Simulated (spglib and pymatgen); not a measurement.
Space group I-42m (No. 121); a = b = 6.379 Å, c = 12.690 Å, α = β = γ = 90.00°

```csv
atom,site,symmetry,x,y,z
Zn,4d,-4..,0.0000,0.5000,0.2500
In,2b,-42m,0.0000,0.0000,0.5000
Ag,2a,-42m,0.0000,0.0000,0.0000
Te,8i,..m,0.2533,0.2533,0.3671
```

All Zn atoms are moved by 0.15 Å along [100], the rest is kept.

Problem. Give the symmetry of the changed crystal and its independent sites.

Solution. Monoclinic, point group 2 (order 2, from 8), Pearson symbol mS16. Sites in one of the equivalent settings:

Space group C2 (No. 5); a = 14.2028 Å, b = 6.3790 Å, c = 6.3790 Å, α = 90.00°, β = 116.69°, γ = 90.00°

```tsv
atom	site	symmetry	x	y	z
Zn	4c	1	0.2500	0.4765	0.2500
In	2b	2	0.0000	0.5000	0.5000
Ag	2a	2	0.0000	0.0000	0.0000
Te	4c	1	0.3671	0.7467	0.1138
Te	4c	1	0.3671	0.2533	0.6203
```

The structure is the DFT-relaxed one (GGA, GGA+U or r2SCAN) of Materials Project entry mp-1215550. Analysis: spglib and pymatgen, 0.01 Å.
